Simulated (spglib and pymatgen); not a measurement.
Space group I4/mmm (No. 139); a = b = 4.033 Å, c = 17.838 Å, α = β = γ = 90.00°

```csv
atom,site,symmetry,x,y,z
Sr,4e,4mm,0.0000,0.0000,0.4076
Zn,2a,4/mmm,0.0000,0.0000,0.0000
Cu,4d,-4m2,0.0000,0.5000,0.2500
S,4e,4mm,0.0000,0.0000,0.1739
O,4c,mmm.,0.0000,0.5000,0.0000
```

The cell is strained by +2 % along [110]; perpendicular directions and fractional coordinates are kept.

Q: Give the symmetry of the changed crystal and its independent sites.

A: Orthorhombic, point group mmm (order 8, from 16), Pearson symbol oF36. (No energy is implied.) Sites in one of the equivalent settings:

Space group Fmmm (No. 69); a = 5.7033 Å, b = 5.8174 Å, c = 17.8385 Å, α = 90.00°, β = 90.00°, γ = 90.00°

```csv
atom,site,symmetry,x,y,z
Sr,8i,mm2,0.0000,0.0000,0.4076
Zn,4a,mmm,0.0000,0.0000,0.0000
Cu,8f,222,0.2500,0.2500,0.2500
S,8i,mm2,0.0000,0.0000,0.1740
O,8e,..2/m,0.2500,0.2500,0.0000
```

Structure: Materials Project mp-9453, relaxed with DFT. Worked out with spglib and pymatgen to 0.01 Å.
